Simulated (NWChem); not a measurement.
Species: CH₂GaNO; SMILES O=C=[N][GaH2]

```xyz
6

Ga     0.0556    -1.1321     0.0000
H      1.6042    -1.3752     0.0000
H     -1.1238    -2.1561     0.0000
N     -0.4938     0.6446     0.0000
C     -0.0917     1.7877     0.0000
O      0.2255     2.9237     0.0000
```
Atoms are numbered in this order, from 1.

Program: NWChem. Pople sets run with spherical d functions. Geometry: optimised at B3LYP/6-31G* (spherical d). Total energies compare along this basis series because the functional is fixed.

```tsv
level	basis functions	energy (Ha)	highest occupied level (eV)	orbital gap (eV)	dipole (D)
B3LYP/STO-3G	35	-2069.2398	-2.46	2.07	0.83
B3LYP/3-21G	53	-2083.8226	-7.52	5.53	2.58
B3LYP/6-31G*	78	-2093.9194	…	…	…
B3LYP/6-311G**	110	-2094.2203	-7.99	5.77	2.79
```

Question: Complete the blanks.

Answer: 
- B3LYP/6-31G*, highest occupied level (eV): -7.87
- B3LYP/6-31G*, orbital gap (eV): 5.70
- B3LYP/6-31G*, dipole (D): 2.73
